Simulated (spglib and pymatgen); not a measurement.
The cell below is in an arbitrary setting: basis, origin, orientation and order of atoms are not standard.

```yaml
crystal:
  lattice:
    - [-5.63821, 0.00000, -9.91328]
    - [5.77355, 9.42720, -9.91328]
    - [-0.06767, -9.42720, 9.91328]
  atoms:
    - { symbol: Ba, position: [0.88051, 0.89315, 0.44296] }
    - { symbol: Ba, position: [0.81001, 0.82365, 0.63616] }
    - { symbol: Ba, position: [0.28461, 0.29825, 0.58536] }
    - { symbol: Ba, position: [0.38051, 0.87765, 0.42746] }
    - { symbol: Ba, position: [0.82211, 0.33525, 0.66526] }
    - { symbol: Ba, position: [0.71191, 0.71355, 0.76336] }
    - { symbol: Ba, position: [0.26171, 0.77485, 0.54446] }
    - { symbol: Ba, position: [0.21131, 0.72495, 0.77476] }
    - { symbol: Mn, position: [0.85781, 0.34835, 0.04006] }
    - { symbol: Mn, position: [0.73411, 0.24335, 0.14706] }
    - { symbol: Mn, position: [0.57401, 0.06455, 0.47246] }
    - { symbol: Mn, position: [0.23851, 0.22745, 0.13386] }
    - { symbol: Mn, position: [0.07661, 0.08455, 0.49706] }
    - { symbol: Mn, position: [0.52531, 0.51425, 0.70746] }
    - { symbol: Mn, position: [0.02631, 0.53555, 0.73146] }
    - { symbol: Mn, position: [0.35121, 0.35915, 0.04626] }
    - { symbol: O, position: [0.07131, 0.31985, 0.13166] }
    - { symbol: O, position: [0.14021, 0.93305, 0.48286] }
    - { symbol: O, position: [0.46441, 0.24165, 0.29146] }
    - { symbol: O, position: [0.92981, 0.65655, 0.70636] }
    - { symbol: O, position: [0.54141, 0.79995, 0.60136] }
    - { symbol: O, position: [0.30811, 0.82185, 0.12886] }
    - { symbol: O, position: [0.63701, 0.91955, 0.46936] }
    - { symbol: O, position: [0.02461, 0.77585, 0.56356] }
    - { symbol: O, position: [0.54731, 0.79585, 0.08366] }
    - { symbol: O, position: [0.54061, 0.29815, 0.09856] }
    - { symbol: O, position: [0.14231, 0.36935, 0.91916] }
    - { symbol: O, position: [0.80291, 0.81545, 0.11526] }
    - { symbol: O, position: [0.03821, 0.29675, 0.59496] }
    - { symbol: O, position: [0.85741, 0.37415, 0.92396] }
    - { symbol: O, position: [0.79371, 0.30745, 0.10006] }
    - { symbol: O, position: [0.30291, 0.31545, 0.11526] }
    - { symbol: O, position: [0.24361, 0.26515, 0.31496] }
    - { symbol: O, position: [0.35981, 0.36225, 0.91206] }
    - { symbol: O, position: [0.03941, 0.79695, 0.09616] }
    - { symbol: O, position: [0.93191, 0.22455, 0.27436] }
    - { symbol: O, position: [0.54881, 0.30005, 0.61196] }
```

Problem. What is the symmetry of this crystal? Give space group, standard cell and sites.

Solution. Monoclinic, point group m, Pearson symbol mP37; the primitive cell holds 37 atoms. Sites, in one of the equivalent choices of origin:

Space group Pm (No. 6); a = 5.706 Å, b = 9.427 Å, c = 9.914 Å, α = γ = 90.00°, β = 90.39°

```csv
atom,site,symmetry,x,y,z
Ba,2c,1,0.0078,0.2373,0.9991
Ba,1b,m,0.4913,0.5000,0.1659
Ba,2c,1,0.5073,0.2802,0.5045
Ba,1a,m,0.9958,0.0000,0.3345
Ba,1b,m,0.0068,0.5000,0.6659
Ba,1a,m,0.5078,0.0000,0.8351
Mn,2c,1,0.5034,0.1461,0.1662
Mn,2c,1,0.0021,0.3627,0.3325
Mn,2c,1,0.9831,0.1434,0.6645
Mn,2c,1,0.4847,0.3581,0.8305
O,2c,1,0.7517,0.2494,0.2564
O,1a,m,0.7209,0.0000,0.1166
O,2c,1,0.5079,0.2572,0.9955
O,1a,m,0.2868,0.0000,0.1145
O,2c,1,0.2527,0.2484,0.2566
O,2c,1,0.2427,0.2380,0.7371
O,1b,m,0.2212,0.5000,0.4041
O,1b,m,0.9966,0.5000,0.1866
O,2c,1,0.0067,0.2500,0.4935
O,1a,m,0.0157,0.0000,0.8028
O,1b,m,0.7870,0.5000,0.4062
O,1a,m,0.7714,0.0000,0.5820
O,2c,1,0.7454,0.2621,0.7597
O,1b,m,0.5109,0.5000,0.6890
O,1b,m,0.2767,0.5000,0.9094
```

Coordinates from mp-694888 of the Materials Project (computed, not measured). Worked out with spglib and pymatgen to 0.01 Å.
